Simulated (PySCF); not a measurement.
Gas-phase reaction: 2 B + 2 HCl ⇌ BCl + BH2Cl

Energies from PySCF, thermal terms from the rigid-rotor harmonic-oscillator model, ideal gas at 1 bar. † marks an energy on the PBE0/def2-TZVP geometry and frequencies; other levels use their own. MP2 freezes the core. Open shells (unrestricted): B (multiplicity 2); the rest are closed-shell singlets. Spin-orbit splitting is ignored; it lowers the true energy and changes the entropy of B. B3LYP is the form with VWN-RPA correlation. BH2Cl: computed as isolated molecules; such fragments, hydroxides, amides, oligomers or adducts are transient or little studied in the gas. MP2 isn't extrapolated to the basis-set limit.

B3LYP/def2-TZVP† gives ΔH°(298 K) = -862 kJ.

Task: What do MP2/def2-SVP†, PBE0/def2-TZVP, M06-2X/def2-TZVP† give?

Result: MP2/def2-SVP†: -888 kJ; PBE0/def2-TZVP: -881 kJ; M06-2X/def2-TZVP†: -887 kJ. For scale, ΔH°(298 K) is -862 kJ at this level, -883 kJ at ωB97M-V/def2-TZVP†, and runs from -1347 to -715 kJ over the 20 levels computed.
